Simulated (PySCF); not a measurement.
Gas-phase reaction: 2 AlH + 2 NH2 + 4 HCl → 2 AlCl2NH2 + 3 H2

Method: PySCF energies (xtb for GFN2) plus ideal-gas RRHO corrections (1 bar). † marks an energy on the PBE0/def2-TZVP geometry and frequencies; other levels use their own. Open shells (unrestricted): NH2 (multiplicity 2); the rest are closed-shell singlets. GFN2 has no spin-polarisation term. AlCl2NH2: computed as isolated molecules; such fragments, hydroxides, amides, oligomers or adducts are transient or little studied in the gas.

ωB97M-V/def2-TZVP† gives ΔH°(298 K) = -1478 kJ.

**Question.** What do M06-2X/def2-TZVP†, GFN2-xTB, ωB97X-V/def2-TZVP† give?

**Answer.** M06-2X/def2-TZVP†: -1528 kJ; GFN2-xTB: -1770 kJ; ωB97X-V/def2-TZVP†: -1494 kJ. For scale, ΔH°(298 K) is -1478 kJ at this level, -1494 kJ at ωB97X-V/def2-TZVP†, and runs from -1770 to -1269 kJ over the 20 levels computed.
